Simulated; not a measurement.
A geometry optimisation was started from the structure below. Al(Me)2(NH3), ligands placed rigidly round Al1: trigonal planar.

```xyz
13

Al     0.0227     0.0267     0.0023
C      2.0663     0.0267     0.0023
H      2.4788    -0.8909     0.4373
H      2.4638     0.8452     0.6096
H      2.5374     0.1355    -0.9830
C     -0.9981     1.7947     0.0023
H     -2.0777     1.6995     0.1691
H     -0.8773     2.3681    -0.9264
H     -0.6310     2.4503     0.7983
N     -1.0885    -1.8979     0.0023
H     -1.8994    -1.6817    -0.5702
H     -1.4171    -2.2259     0.9039
H     -0.5800    -2.6504    -0.4478
```
Charge 0, spin multiplicity 2.

Level of theory: PBE0/def2-TZVP, unrestricted.

After 22 energy evaluations the energy has fallen by 28.8 kcal/mol and the intended bonds are there, in a shape that is pyramidal, angles summing to 315°. The end point (Cs): minimum.

Final geometry:
Distances (Å): Al1–C2 1.987, Al1–C6 1.987, Al1–N10 2.094, C2–H3 1.095, C2–H4 1.098, C2–H5 1.095, C6–H7 1.095, C6–H8 1.095, C6–H9 1.098, N10–H11 1.015, N10–H12 1.018, N10–H13 1.015; angles (°): C2–Al1–C6 116.9, C2–Al1–N10 99.1, C6–Al1–N10 99.1, Al1–C2–H3 113.4, Al1–C2–H4 111.7, Al1–C2–H5 110.7, H3–C2–H4 107.7, H3–C2–H5 106.5, H4–C2–H5 106.6, Al1–C6–H7 113.4, Al1–C6–H8 110.7, Al1–C6–H9 111.7, H7–C6–H8 106.5, H7–C6–H9 107.7, H8–C6–H9 106.6, Al1–N10–H11 110.9, Al1–N10–H12 111.5, Al1–N10–H13 110.9, H11–N10–H12 107.9, H11–N10–H13 107.7, H12–N10–H13 107.9.

At the end point <S²> = 0.75. Bonds are judged by distance (1.2 times the sum of covalent radii, 1.32 for bridging hydrogen, 1.5 where pieces are held stiffly; atoms across a flat four-ring of two O, N, S or halogen bridges, and doubly bridged s-block atoms, are not joined).
